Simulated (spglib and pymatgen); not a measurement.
```yaml
crystal:
  lattice:
    - [4.58734, 0.00000, 0.00000]
    - [-2.29367, 3.97275, 0.00000]
    - [0.00000, 0.00000, 7.46865]
  atoms:
    - { symbol: Ho, position: [0.00000, 0.00000, 0.50000] }
    - { symbol: Ho, position: [0.00000, 0.00000, 0.00000] }
    - { symbol: Cu, position: [0.66667, 0.33333, 0.25000] }
    - { symbol: Cu, position: [0.33333, 0.66667, 0.75000] }
    - { symbol: Pb, position: [0.66667, 0.33333, 0.75000] }
    - { symbol: Pb, position: [0.33333, 0.66667, 0.25000] }
```

### Question
Give the reciprocal lattice vectors (with 2π) and the volume of the Brillouin zone.

### Answer
rows in 1/Å:
```
1.3697  0.7908  0.0000
0.0000  1.5816  0.0000
0.0000  0.0000  0.8413
```

Zone volume 1.822 Å⁻³.

### Question
Reduce the Γ-centred 6×6×3 Monkhorst–Pack mesh by symmetry and time reversal: how many points are left?

### Answer
14 of 108.

Structure: Materials Project mp-1072011, relaxed with DFT. (spglib and pymatgen; tolerance 0.01 Å.)
